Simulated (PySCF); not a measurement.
The numbers are results of PBE-D3(BJ)/def2-TZVP // PBE0-D4/def2-TZVP run with PySCF, not measurements. All species are isolated molecules in the gas phase. One relaxed conformer stands for a flexible species; it need not be the lowest. Excitations are Tamm–Dancoff values on a coarser integration grid. The basis has no diffuse functions, so Rydberg states are missing or too high.

Reference species (SMILES): `BC(=C)/C=C/N` (neutral, multiplicity 1).

```
Quantity                   Value
----------------------  --------
LUMO                    -2.58 eV
S1 excitation (TDA)      2.69 eV
S1 oscillator strength     0.032
```

Changed species: `BC(=C)C(=C)N`.

Question: What does the change do to the LUMO, S1 excitation (TDA) and S1 oscillator strength?

Answer: the LUMO decreases by 0.34 eV, to -2.92 eV; the S1 excitation (TDA) decreases by 0.05 eV, to 2.64 eV; the S1 oscillator strength stays essentially unchanged.
